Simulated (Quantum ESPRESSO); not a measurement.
# Electric field gradients in Ba2NCl

```xyz
4
Lattice="2.0661 1.1929 7.6479 -2.0661 1.1929 7.6479 0.0000 -2.3858 7.6479" Properties=species:S:1:pos:R:3 pbc="T T T"
Ba     0.0000     0.0000     5.3104
Ba     0.0000     0.0000    17.6334
N      0.0000     0.0000    11.4719
Cl     0.0000     0.0000     0.0000
```
Geometry: a computed entry of the Materials Project; it was not checked against measured cells. It is Ba2NCl in R-3m; whether this form has been observed was not checked. Stability against distortions was not tested.

Convention: |Vzz| is the largest principal value, η_Q = (Vxx − Vyy)/Vzz, |C_Q| = |eQVzz/h|. Cores are frozen. Against all-electron runs on small test molecules, this scheme's |Vzz| missed by under 1 % on N, −3 to −9 % on Cl. Ba had no test against all-electron runs. Spin–orbit coupling is left out, a limit on Ba.

Quadrupole moments taken as inputs (sizes, barn, from the tables of PySCF and pymatgen): ¹³⁷Ba 0.245, ¹⁴N 0.0204, ³⁵Cl 0.0817.

Q: What do the calculations give at each independent site (field gradients by PBE PAW (JTH datasets; density from pw.x of a modified build of Quantum ESPRESSO, gradients reconstructed from it by a script), 25 Ha, k-mesh 6×6×6 through Γ)?

A: 
```tsv
site	site symmetry	Vzz (a.u.)	η_Q	∣C_Q∣ (MHz)
Ba (atoms 1, 2)	3m	0.030	0.00	1.72 (¹³⁷Ba)
N (atom 3)	-3m	0.071	0.00	0.34 (¹⁴N)
Cl (atom 4)	-3m	0.169	0.00	3.24 (³⁵Cl)
```
